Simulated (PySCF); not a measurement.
Gas-phase reaction: C2H3Cl + 3 CH2F2 + Cl2 ⇌ 3 CH3Cl + C2F6

Computed with PySCF and rigid-rotor harmonic-oscillator thermochemistry at 1 bar. † marks an energy on the PBE0/def2-TZVP geometry and frequencies. All species are closed-shell singlets.

PBE/def2-TZVP† gives ΔH°(298 K) = -249 kJ.

Q: What do LDA/def2-TZVP†, r2SCAN/def2-TZVP†, PBE0/def2-SVP† give?

A: LDA/def2-TZVP†: -314 kJ; r2SCAN/def2-TZVP†: -286 kJ; PBE0/def2-SVP†: -327 kJ. For scale, ΔH°(298 K) is -249 kJ at this level, -277 kJ at ωB97M-V/def2-TZVP†, and runs from -344 to -106 kJ over the 19 levels computed.
